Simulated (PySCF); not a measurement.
Gas-phase reaction: 2 (CH3)2NH + 2 C4H6 (butadiene) ⇌ 2 NH + 3 C4H8 (trans-2-butene)

Method: PySCF energies (xtb for GFN2) plus ideal-gas RRHO corrections (1 bar). † marks an energy on the PBE0/def2-TZVP geometry and frequencies; other levels use their own. CCSD(T) freezes the core. 6-31G* has spherical d functions here. Open shells (unrestricted): NH (multiplicity 3); the rest are closed-shell singlets. GFN2 has no spin-polarisation term. CCSD(T) isn't extrapolated to the basis-set limit. The harmonic model lacks anharmonicity and excited electronic states, which grow with temperature; levels with a mode under 35 cm⁻¹ are left out. Internal rotation in (CH3)2NH, C4H6 (butadiene), C4H8 (trans-2-butene) is treated as a harmonic vibration of one conformer, which makes the entropy rough.

ΔH° and ΔS° at 298 K: CCSD(T)/def2-SVP† 432 kJ, 142 J/K; GFN2-xTB 957 kJ, 148 J/K; HF/6-31G* 139 kJ, 142 J/K.

**Question.** With the heat capacities included, give log10 K (1 bar) at 500, 800, 1200, 1800, 2000 K from CCSD(T)/def2-SVP†, GFN2-xTB, HF/6-31G*.

**Answer.** 
| T (K) | CCSD(T)/def2-SVP† | GFN2-xTB | HF/6-31G* |
|---|---|---|---|
| 500 | -37.5 | -92.0 | -6.9 |
| 800 | -20.3 | -54.4 | -1.2 |
| 1200 | -10.8 | -33.4 | 2.1 |
| 1800 | -4.4 | -19.4 | 4.2 |
| 2000 | -3.1 | -16.7 | 4.7 |
